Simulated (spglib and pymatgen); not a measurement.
```cif
data_Br12Cd6
_chemical_formula_sum 'Cd6 Br12'
_space_group_name_H-M_alt 'R-3m :H'
_space_group_IT_number 166
_space_group_name_Hall '-R 3 2"'
_cell_length_a 4.01850
_cell_length_b 4.01850
_cell_length_c 39.68221
_cell_angle_alpha 90.000
_cell_angle_beta 90.000
_cell_angle_gamma 120.000
loop_
_atom_site_label
_atom_site_type_symbol
_atom_site_symmetry_multiplicity
_atom_site_Wyckoff_symbol
_atom_site_fract_x
_atom_site_fract_y
_atom_site_fract_z
_atom_site_occupancy
Cd1 Cd 3 a 0.00000 0.00000 0.00000 1
Cd2 Cd 3 b 0.00000 0.00000 0.50000 1
Br1 Br 6 c 0.00000 0.00000 0.20608 1
Br2 Br 6 c 0.00000 0.00000 0.37275 1
```

Problem. Treat the ions as point charges Cd +2, Br -1: what are the Madelung potentials and the lattice sum per formula unit?

Solution. Ewald energy -22.85 eV per CdBr2 (-2205 kJ/mol). Potentials: Cd (3a) -13.61 V, Cd (3b) -13.62 V, Br (6c at 0.000, 0.000, 0.206) 9.23 V, Br (6c at 0.000, 0.000, 0.373) 9.24 V (zero of potential: the cell average). This is the point-charge term alone, without repulsion, polarisation or covalency.

Coordinates from mp-568722 of the Materials Project (computed, not measured). Analysis: spglib and pymatgen, 0.01 Å.
